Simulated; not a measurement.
Spectroscopic constants of NaMg-, multiplicity 3 (an upper state: multiplicity 1 came lower at CCSD(T)/def2-TZVPP on PBE0 minima).

The constants come from a fifth-degree fit in 1/R (seven points, main isotopes). Runs in def2 and cc sets follow the lowest solution found near the PBE0 minimum.

Correlated levels freeze the inner cores; with def2 sets outer-core shells near the valence are correlated too.

Run with an electronic-structure code (Gaussian basis) for Hartree–Fock, density functionals and correlated methods. Each number belongs to the level named beside it.

Question: What bond length and harmonic frequency does PBE/def2-TZVPP give?

Answer: r_e = 3.195 Å, ω_e = 139 cm⁻¹.

Question: What bond length and harmonic frequency does PBE0/def2-TZVPP give?

Answer: r_e = 3.199 Å, ω_e = 140 cm⁻¹.

Question: What bond length and harmonic frequency does CCSD(T)/def2-TZVPP give?

Answer: r_e = 3.227 Å, ω_e = 136 cm⁻¹.

The program is an electronic-structure code.
